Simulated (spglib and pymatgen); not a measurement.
Space group Cmc2₁ (No. 36); a = 6.119 Å, b = 10.762 Å, c = 18.327 Å, α = β = γ = 90.00°

```
atom  site  symmetry       x       y       z
----  ----  --------  ------  ------  ------
Ba      4a       m..  0.0000  0.1581  0.4816
Ba      4a       m..  0.0000  0.1679  0.2536
Ba      4a       m..  0.0000  0.4903  0.1564
Ba      4a       m..  0.0000  0.5073  0.3512
Ba      4a       m..  0.0000  0.1707  0.0263
Ru      4a       m..  0.0000  0.1738  0.8290
Ru      4a       m..  0.0000  0.1612  0.6789
Cl      4a       m..  0.0000  0.5426  0.0040
O       8b         1  0.2641  0.2739  0.1188
O       4a       m..  0.0000  0.0032  0.6240
O       4a       m..  0.0000  0.6830  0.2494
O       8b         1  0.2738  0.4068  0.2561
O       8b         1  0.2742  0.2396  0.3854
O       4a       m..  0.0000  0.0274  0.8908
```

**Question.** Decompose the zone-centre vibrations into irreducible representations and say which are IR or Raman active.

**Answer.** Point group mm2, 34 atoms in the primitive cell, 102 modes. Γ = 31A1 + 20A2 + 20B1 + 31B2. Acoustic: A1 + B1 + B2. IR active: 30A1 + 19B1 + 30B2. Raman active: 30A1 + 20A2 + 19B1 + 30B2. Silent: none. (Labels as in phonopy's character tables, standard setting.)

**Question.** Can this crystal be polar, piezoelectric or chiral, and how many independent tensor components has it?

**Answer.** 
| Property | Value |
|---|---|
| Point group | mm2 |
| Centre of inversion | no |
| Chiral (Sohncke) group | no |
| Spontaneous polarisation | allowed, components z |
| Dielectric tensor | 3 independent; non-zero ε11, ε22, ε33 |
| Piezoelectric tensor | 5 independent; non-zero d15, d24, d31, d32, d33 |
| Elastic tensor | 9 independent; non-zero C11, C12, C13, C22, C23, C33, C44, C55, C66 |

(Cartesian frame: a along x, b in the xy plane; Voigt indices.)

Structure: Materials Project mp-561481, relaxed with DFT. (spglib and pymatgen; tolerance 0.01 Å.)
